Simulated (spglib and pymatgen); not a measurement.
Space group I4/mmm (No. 139); a = b = 3.534 Å, c = 7.079 Å, α = β = γ = 90.00°

```json
[
 {"atom": "Fe", "site": "2a", "symmetry": "4/mmm", "x": "0.0000", "y": "0.0000", "z": "0.0000"},
 {"atom": "Ni", "site": "2b", "symmetry": "4/mmm", "x": "0.0000", "y": "0.0000", "z": "0.5000"},
 {"atom": "Ni", "site": "4d", "symmetry": "-4m2", "x": "0.0000", "y": "0.5000", "z": "0.2500"}
]
```

Q: Compute the powder pattern for Cu Kα radiation (λ = 1.54184 Å).

A: Simulated powder pattern, Cu Kα, λ = 1.54184 Å (kinematic, ideal powder, no thermal factors, no anomalous dispersion; the 30 strongest lines at most, above 1 %, up to 2θ = 90°):

```
2θ (°)  d (Å)  I/Imax (%)    hkl
------  -----  ----------  -----
44.38   2.041         100  (112)
51.65   1.770          16  (004)
51.74   1.767          31  (200)
76.12   1.250          18  (204)
76.20   1.249         8.8  (220)
```

Structure: Materials Project mp-1007855, relaxed with DFT. Analysis: spglib and pymatgen, 0.01 Å.
